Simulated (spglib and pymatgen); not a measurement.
```yaml
crystal:
  lattice:
    - [4.75248, 0.00000, 0.00000]
    - [-2.37624, 4.11577, 0.00000]
    - [0.00000, 0.00000, 7.59013]
  atoms:
    - { symbol: Sm, position: [0.66667, 0.33333, 0.72417] }
    - { symbol: Sm, position: [0.66667, 0.33333, 0.26354] }
    - { symbol: In, position: [0.33333, 0.66667, 0.48416] }
    - { symbol: In, position: [0.33333, 0.66667, 0.05118] }
    - { symbol: In, position: [0.00000, 0.00000, 0.93541] }
    - { symbol: Cu, position: [0.00000, 0.00000, 0.54154] }
```

### Question
Compute the reciprocal basis b1, b2, b3 (a_i·b_j = 2π δ_ij).

### Answer
rows in 1/Å:
```
1.3221  0.7633  0.0000
0.0000  1.5266  0.0000
0.0000  0.0000  0.8278
```

Zone volume 1.671 Å⁻³.

### Question
Reduce the Γ-centred 12×12×6 Monkhorst–Pack mesh by symmetry and time reversal: how many points are left?

### Answer
100 of 864.

Structure: Materials Project mp-1219253, relaxed with DFT. Worked out with spglib and pymatgen to 0.01 Å.
